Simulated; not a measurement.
Band structure of YCoC₂ (P1, 4 atoms in the cell).

```xyz
4
Lattice="3.5748 0.0000 0.0000 0.0000 2.2388 2.9820 0.0000 -2.2388 2.9820" Properties=species:S:1:pos:R:3 pbc="T T T"
Y      0.0260    -0.0009     5.9373
Co     1.7686     0.0291     3.6500
C      1.7825     0.6577     1.8045
C      1.7849    -0.6859     1.8480
```

Computed with LDA (PW92), PAW files made with PBE (plane waves).

Settings: basis.ecutwfc = 420 eV; kpoints.mp_grid.grid = 6 6 6; hamiltonian.xc = lda; hamiltonian.pseudopotentials = {kind: paw} (an earlier, softer set of the program's PAW files); scf.occupations.method = fermi_dirac; scf.occupations.width = 0.136 eV; kpoints.band_path.npoints = 8.

The starting cell comes from a database of computed structures (which also holds hypothetical and non-ambient phases and stackings), without a prior relaxation at this level. Its atoms were displaced at random from the sites of space group no. 38. Spin polarisation is off.

Levels in eV from the Fermi level, bands 15 to 21:
| point | 15 | 16 | 17 | 18 | 19 | 20 | 21 |
|---|---|---|---|---|---|---|---|
| Γ | -1.55 | -1.34 | -1.27 | -0.21 | 1.09 | 1.67 | 2.11 |
| X | -2.25 | -2.10 | -1.31 | -0.02 | 1.35 | 2.19 | 3.23 |
| S | -2.01 | -1.65 | -1.03 | -0.56 | 0.79 | 2.04 | 2.95 |
| R | -2.06 | -1.68 | -0.72 | -0.62 | -0.08 | 3.09 | 3.54 |
| A | -2.41 | -1.26 | -0.89 | -0.62 | 0.22 | 2.50 | 4.62 |
| Z | -1.88 | -1.75 | -0.66 | 0.11 | 0.43 | 1.40 | 2.23 |
| Y | -2.60 | -2.45 | -1.00 | -0.03 | 2.19 | 2.24 | 3.47 |
| X1 | -2.25 | -2.10 | -1.31 | -0.02 | 1.35 | 2.19 | 3.23 |
| A1 | -2.41 | -1.26 | -0.89 | -0.62 | 0.22 | 2.50 | 4.62 |
| T | -2.21 | -0.99 | -0.74 | -0.60 | 0.03 | 2.61 | 5.21 |

Bands cross the Fermi level along this path, so the cell is metallic at this level.

Keys are those of the program.
